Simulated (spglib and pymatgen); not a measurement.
```
CELL_PARAMETERS angstrom
      0.00000     3.58752     3.58752
      3.58752     0.00000     3.58752
      3.58752     3.58752     0.00000
ATOMIC_POSITIONS crystal
  Yb 0.75000 0.75000 0.75000
  In 0.00000 0.00000 0.00000
  Cu 0.87593 0.37469 0.37469
  Cu 0.37469 0.87593 0.37469
  Cu 0.37469 0.37469 0.87593
  Cu 0.37469 0.37469 0.37469
```

### Question
Compute the reciprocal basis b1, b2, b3 (a_i·b_j = 2π δ_ij).

### Answer
rows in 1/Å:
```
-0.8757   0.8757   0.8757
 0.8757  -0.8757   0.8757
 0.8757   0.8757  -0.8757
```

Zone volume 2.686 Å⁻³.

### Question
How many irreducible k-points remain of a Γ-centred 6×6×6 mesh, with time reversal?

### Answer
16 of 216.

Coordinates from mp-569661 of the Materials Project (computed, not measured). Analysis: spglib and pymatgen, 0.01 Å.
